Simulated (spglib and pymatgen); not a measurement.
Total pair distribution g(r) of the ideal crystal, all pairs weighted alike, broadened by a Gaussian of σ = 0.08 Å:

```tsv
r (Å)	g(r)
1.9	0.00
2.0	0.01
2.1	0.16
2.2	0.96
2.3	1.47
2.4	1.81
2.5	2.85
2.6	1.72
2.7	0.64
2.8	0.28
2.9	0.48
3.0	0.71
3.1	0.68
3.2	0.42
3.3	0.47
3.4	1.22
3.5	1.35
3.6	1.03
3.7	0.80
3.8	0.85
3.9	1.44
4.0	2.05
4.1	1.98
4.2	1.51
4.3	1.32
4.4	1.30
4.5	1.09
4.6	0.70
4.7	0.67
4.8	0.70
4.9	0.69
5.0	0.74
5.1	0.66
5.2	0.71
5.3	0.81
5.4	0.72
5.5	0.80
5.6	0.82
5.7	1.08
5.8	1.14
5.9	0.77
6.0	0.74
```

Task: Which structure gives this pair distribution?
A. Ag3AsS3, C2/c (No. 15), a = 12.0215 Å, b = 6.3540 Å, c = 16.9784 Å, α = γ = 90.00°, β = 110.03°
B. CuAg3S2, I4₁/a, origin choice 1 (No. 88), a = b = 8.7677 Å, c = 11.7728 Å, α = β = γ = 90.00°
C. KAg3S2, Fd-3m, origin choice 1 (No. 227), a = b = c = 13.3454 Å, α = β = γ = 90.00°
D. Ag3SBr, Cmcm (No. 63), a = 9.9790 Å, b = 9.7977 Å, c = 9.9171 Å, α = β = γ = 90.00°

Result: A, Ag3AsS3, C2/c (No. 15), a = 12.0215 Å, b = 6.3540 Å, c = 16.9784 Å, α = γ = 90.00°, β = 110.03°

Other candidates: CuAg3S2, DFT-relaxed, Materials Project mp-644883; KAg3S2, DFT-relaxed, Materials Project mp-18577; Ag3SBr, DFT-relaxed, Materials Project mp-1105645.

Coordinates from mp-561620 of the Materials Project (computed, not measured). (spglib and pymatgen; tolerance 0.01 Å.)
